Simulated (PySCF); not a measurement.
Mg(Me)(SH), SMILES [Mg]([SH])[CH3] (CAM-B3LYP/def2-SVP optimised geometry):

```
7

Mg     0.101    -0.024     0.000
C     -1.975    -0.018     0.054
H     -2.375    -0.886     0.603
H     -2.410    -0.048    -0.958
H     -2.369     0.886     0.547
S      2.410    -0.024     0.000
H      2.501    -0.379    -1.301
```

Method: CAM-B3LYP/def2-TZVP (PySCF).

### Question
What are the frontier orbital energies and the dipole moment?

### Answer
HOMO-2 -9.73 eV, HOMO-1 -8.53 eV, HOMO -8.24 eV, LUMO -0.26 eV, LUMO+1 0.51 eV; dipole moment 1.76 D.

On the same geometry PBE/def2-TZVP (PySCF 2.14.0) gives HOMO-2 -7.11 eV, HOMO-1 -6.04 eV, HOMO -5.74 eV, LUMO -1.64 eV, LUMO+1 -0.91 eV; dipole moment 1.71 D.

Meta-Löwdin charges at CAM-B3LYP/def2-TZVP: Mg1 1.28, C2 -0.90, H3 0.11, H4 0.11, H5 0.11, S6 -0.79, H7 0.09.
